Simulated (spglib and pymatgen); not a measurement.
```
YbFeB4
1.0
    5.89117     0.00000     0.00000
    0.00000    11.40376     0.00000
    0.00000     0.00000     3.32604
Yb Fe B
4 4 16
Direct
  0.12617   0.65096   0.00000
  0.87383   0.34904   0.00000
  0.62617   0.84904   0.00000
  0.37383   0.15096   0.00000
  0.12687   0.91710   0.00000
  0.87313   0.08290   0.00000
  0.62687   0.58290   0.00000
  0.37313   0.41710   0.00000
  0.36132   0.96772   0.50000
  0.63868   0.03228   0.50000
  0.86132   0.53228   0.50000
  0.13868   0.46772   0.50000
  0.47526   0.69036   0.50000
  0.52474   0.30964   0.50000
  0.97526   0.80964   0.50000
  0.02474   0.19036   0.50000
  0.27913   0.81746   0.50000
  0.72087   0.18254   0.50000
  0.77913   0.68254   0.50000
  0.22087   0.31746   0.50000
  0.38772   0.54644   0.50000
  0.61228   0.45356   0.50000
  0.88772   0.95356   0.50000
  0.11228   0.04644   0.50000
```

Q: Give the reciprocal lattice vectors (with 2π) and the volume of the Brillouin zone.

A: rows in 1/Å:
```
1.0665  0.0000  0.0000
0.0000  0.5510  0.0000
0.0000  0.0000  1.8891
```

Zone volume 1.110 Å⁻³.

Q: Reduce the Γ-centred 8×4×14 Monkhorst–Pack mesh by symmetry and time reversal: how many points are left?

A: 120 of 448.

The structure is the DFT-relaxed one (GGA, GGA+U or r2SCAN) of Materials Project entry mp-977395. By spglib and pymatgen, symprec 0.01 Å.
